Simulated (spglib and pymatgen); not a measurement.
Input:

```yaml
crystal:
  lattice:
    - [5.62731, 0.00000, 0.00000]
    - [2.81360, 4.88228, 0.00000]
    - [2.80322, 1.61337, 4.69841]
  atoms:
    - { symbol: Ca, position: [0.72480, 0.74410, 0.81110] }
    - { symbol: Ca, position: [0.22500, 0.24090, 0.30410] }
    - { symbol: Mn, position: [0.49490, 0.51270, 0.50010] }
    - { symbol: W, position: [0.00290, 0.01840, 0.97950] }
    - { symbol: O, position: [0.67490, 0.26150, 0.19970] }
    - { symbol: O, position: [0.33970, 0.81370, 0.71070] }
    - { symbol: O, position: [0.86380, 0.69330, 0.18820] }
    - { symbol: O, position: [0.25040, 0.86970, 0.19960] }
    - { symbol: O, position: [0.79340, 0.16120, 0.71280] }
    - { symbol: O, position: [0.14110, 0.35340, 0.73040] }
```

Problem. Determine the space group and list the independent atoms.

Solution. Triclinic, point group 1, Pearson symbol aP10; the primitive cell holds 10 atoms. Sites, in one of the equivalent choices of origin:

Space group P1 (No. 1); a = 5.627 Å, b = 5.635 Å, c = 5.704 Å, α = 60.63°, β = 60.56°, γ = 60.05°

| atom | site | symmetry | x | y | z |
|---|---|---|---|---|---|
| Ca | 1a | 1 | 0.7248 | 0.7441 | 0.8111 |
| Ca | 1a | 1 | 0.2250 | 0.2409 | 0.3041 |
| Mn | 1a | 1 | 0.4949 | 0.5127 | 0.5001 |
| W | 1a | 1 | 0.0029 | 0.0184 | 0.9795 |
| O | 1a | 1 | 0.6749 | 0.2615 | 0.1997 |
| O | 1a | 1 | 0.3397 | 0.8137 | 0.7107 |
| O | 1a | 1 | 0.8638 | 0.6933 | 0.1882 |
| O | 1a | 1 | 0.2504 | 0.8697 | 0.1996 |
| O | 1a | 1 | 0.7934 | 0.1612 | 0.7128 |
| O | 1a | 1 | 0.1411 | 0.3534 | 0.7304 |

Structure: Materials Project mp-1391233, relaxed with DFT. By spglib and pymatgen, symprec 0.01 Å.
